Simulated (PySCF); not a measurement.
Gas-phase reaction: CuF + IF5 ⇌ CuI + 6 F

Method: PySCF energies plus ideal-gas RRHO corrections (1 bar). † marks an energy on the PBE0/def2-TZVP geometry and frequencies; other levels use their own. Open shells (unrestricted): F (multiplicity 2); the rest are closed-shell singlets. Spin-orbit splitting is ignored; it lowers the true energy and changes the entropy of F. I: scalar-relativistic def2 core potential, no spin-orbit coupling. Cu: all electrons, no relativistic terms.

ωB97X-V/def2-TZVP† gives ΔH°(298 K) = 1448 kJ.

Question: What do HF/def2-TZVP†, PBE0/def2-TZVP, PBE/def2-SVP give?

Answer: HF/def2-TZVP†: 453 kJ; PBE0/def2-TZVP: 1406 kJ; PBE/def2-SVP: 1546 kJ. For scale, ΔH°(298 K) is 1448 kJ at this level, 1440 kJ at ωB97M-V/def2-TZVP†, and runs from 453 to 2067 kJ over the 18 levels computed.
